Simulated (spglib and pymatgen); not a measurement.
Simulated powder pattern, Cu Kα1, λ = 1.54056 Å (kinematic, ideal powder, no thermal factors, no anomalous dispersion; the 14 strongest lines at most, above 1 %, up to 2θ = 90°):

| 2θ (°) | I/Imax (%) |
|---|---|
| 19.28 | 14 |
| 21.69 | 21 |
| 29.18 | 100 |
| 30.87 | 43 |
| 36.65 | 20 |
| 39.13 | 45 |
| 44.21 | 61 |
| 50.65 | 19 |
| 53.85 | 31 |
| 60.50 | 40 |
| 64.31 | 16 |
| 64.87 | 8.5 |
| 77.92 | 17 |
| 81.87 | 8.5 |

Question: Which structure gives this pattern?
A. K3CrF6, Fm-3m (No. 225), a = b = c = 8.7129 Å, α = β = γ = 90.00°
B. KCrF6, R-3, hexagonal axes (No. 148), a = b = 7.2990 Å, c = 7.1040 Å, α = β = 90.00°, γ = 120.00°
C. KCrF3, Ibam (No. 72), a = 5.9684 Å, b = 5.9914 Å, c = 8.0768 Å, α = β = γ = 90.00°
D. KCrF3, P4/mmm (No. 123), a = b = 4.0936 Å, c = 4.6006 Å, α = β = γ = 90.00°

Answer: D, KCrF3, P4/mmm (No. 123), a = b = 4.0936 Å, c = 4.6006 Å, α = β = γ = 90.00°

Other candidates: KCrF3, DFT-relaxed, Materials Project mp-1180782; KCrF6, DFT-relaxed, Materials Project mp-20076; K3CrF6, DFT-relaxed, Materials Project mp-1111695.

The structure is the DFT-relaxed one (GGA, GGA+U or r2SCAN) of Materials Project entry mp-566131. (spglib and pymatgen; tolerance 0.01 Å.)
